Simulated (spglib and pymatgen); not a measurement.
```yaml
crystal:
  lattice:
    - [10.65640, 0.00000, 0.00000]
    - [0.00000, 3.64377, 0.00000]
    - [0.00000, 0.00000, 12.56304]
  atoms:
    - { symbol: Ba, position: [0.74990, 0.25000, 0.85198] }
    - { symbol: Ba, position: [0.25010, 0.75000, 0.14802] }
    - { symbol: Ba, position: [0.75010, 0.75000, 0.35198] }
    - { symbol: Ba, position: [0.24990, 0.25000, 0.64802] }
    - { symbol: Ce, position: [0.57632, 0.25000, 0.11193] }
    - { symbol: Ce, position: [0.42368, 0.75000, 0.88807] }
    - { symbol: Ce, position: [0.92368, 0.75000, 0.61193] }
    - { symbol: Ce, position: [0.07632, 0.25000, 0.38807] }
    - { symbol: Ce, position: [0.08036, 0.25000, 0.88803] }
    - { symbol: Ce, position: [0.91964, 0.75000, 0.11197] }
    - { symbol: Ce, position: [0.41964, 0.75000, 0.38803] }
    - { symbol: Ce, position: [0.58036, 0.25000, 0.61197] }
    - { symbol: O, position: [0.78661, 0.25000, 0.17379] }
    - { symbol: O, position: [0.21339, 0.75000, 0.82621] }
    - { symbol: O, position: [0.71339, 0.75000, 0.67379] }
    - { symbol: O, position: [0.28661, 0.25000, 0.32621] }
    - { symbol: O, position: [0.87789, 0.25000, 0.48349] }
    - { symbol: O, position: [0.12211, 0.75000, 0.51651] }
    - { symbol: O, position: [0.62211, 0.75000, 0.98349] }
    - { symbol: O, position: [0.37789, 0.25000, 0.01651] }
    - { symbol: O, position: [0.98607, 0.25000, 0.71645] }
    - { symbol: O, position: [0.01393, 0.75000, 0.28355] }
    - { symbol: O, position: [0.51393, 0.75000, 0.21645] }
    - { symbol: O, position: [0.48607, 0.25000, 0.78355] }
    - { symbol: O, position: [0.56905, 0.25000, 0.42368] }
    - { symbol: O, position: [0.43095, 0.75000, 0.57632] }
    - { symbol: O, position: [0.93095, 0.75000, 0.92368] }
    - { symbol: O, position: [0.06905, 0.25000, 0.07632] }
```

Task: Convert this structure to an XYZ file.

Result: 
```xyz
28
Lattice="10.6564 0.0000 0.0000 0.0000 3.6438 0.0000 0.0000 0.0000 12.5630" Properties=species:S:1:pos:R:3 pbc="T T T"
Ba     7.9912     0.9109    10.7035
Ba     2.6652     2.7328     1.8596
Ba     7.9934     2.7328     4.4219
Ba     2.6630     0.9109     8.1411
Ce     6.1415     0.9109     1.4062
Ce     4.5149     2.7328    11.1569
Ce     9.8431     2.7328     7.6877
Ce     0.8133     0.9109     4.8753
Ce     0.8563     0.9109    11.1564
Ce     9.8001     2.7328     1.4067
Ce     4.4719     2.7328     4.8748
Ce     6.1845     0.9109     7.6882
O      8.3824     0.9109     2.1833
O      2.2740     2.7328    10.3797
O      7.6022     2.7328     8.4649
O      3.0542     0.9109     4.0982
O      9.3551     0.9109     6.0741
O      1.3013     2.7328     6.4889
O      6.6295     2.7328    12.3556
O      4.0269     0.9109     0.2074
O     10.5080     0.9109     9.0008
O      0.1484     2.7328     3.5622
O      5.4766     2.7328     2.7193
O      5.1798     0.9109     9.8438
O      6.0640     0.9109     5.3227
O      4.5924     2.7328     7.2403
O      9.9206     2.7328    11.6042
O      0.7358     0.9109     0.9588
```

Structure: Materials Project mp-778873, relaxed with DFT. Worked out with spglib and pymatgen to 0.01 Å.
